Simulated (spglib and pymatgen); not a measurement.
## Er5SbAu2 in I4/mcm

Space group I4/mcm (No. 140); a = b = 8.047 Å, c = 12.934 Å, α = β = γ = 90.00°

| atom | site | symmetry | x | y | z |
|---|---|---|---|---|---|
| Er | 4c | 4/m.. | 0.0000 | 0.0000 | 0.0000 |
| Er | 16l | ..m | 0.1566 | 0.3434 | 0.1433 |
| Sb | 4a | 422 | 0.0000 | 0.0000 | 0.2500 |
| Au | 8h | m.2m | 0.3637 | 0.1363 | 0.0000 |

Task: List all atoms of the conventional cell.

Result: 32 atoms, in fractional coordinates:

```tsv
atom	x	y	z
Er	0.0000	0.0000	0.0000
Er	0.0000	0.0000	0.5000
Er	0.5000	0.5000	0.0000
Er	0.5000	0.5000	0.5000
Er	0.1566	0.3434	0.1433
Er	0.1566	0.3434	0.8567
Er	0.1566	0.6566	0.3567
Er	0.1566	0.6566	0.6433
Er	0.3434	0.1566	0.3567
Er	0.3434	0.1566	0.6433
Er	0.3434	0.8434	0.1433
Er	0.3434	0.8434	0.8567
Er	0.6566	0.1566	0.1433
Er	0.6566	0.1566	0.8567
Er	0.6566	0.8434	0.3567
Er	0.6566	0.8434	0.6433
Er	0.8434	0.3434	0.3567
Er	0.8434	0.3434	0.6433
Er	0.8434	0.6566	0.1433
Er	0.8434	0.6566	0.8567
Sb	0.0000	0.0000	0.2500
Sb	0.0000	0.0000	0.7500
Sb	0.5000	0.5000	0.2500
Sb	0.5000	0.5000	0.7500
Au	0.1363	0.3637	0.5000
Au	0.1363	0.6363	0.0000
Au	0.3637	0.1363	0.0000
Au	0.3637	0.8637	0.5000
Au	0.6363	0.1363	0.5000
Au	0.6363	0.8637	0.0000
Au	0.8637	0.3637	0.0000
Au	0.8637	0.6363	0.5000
```

Structure: Materials Project mp-1188308, relaxed with DFT. Analysis: spglib and pymatgen, 0.01 Å.
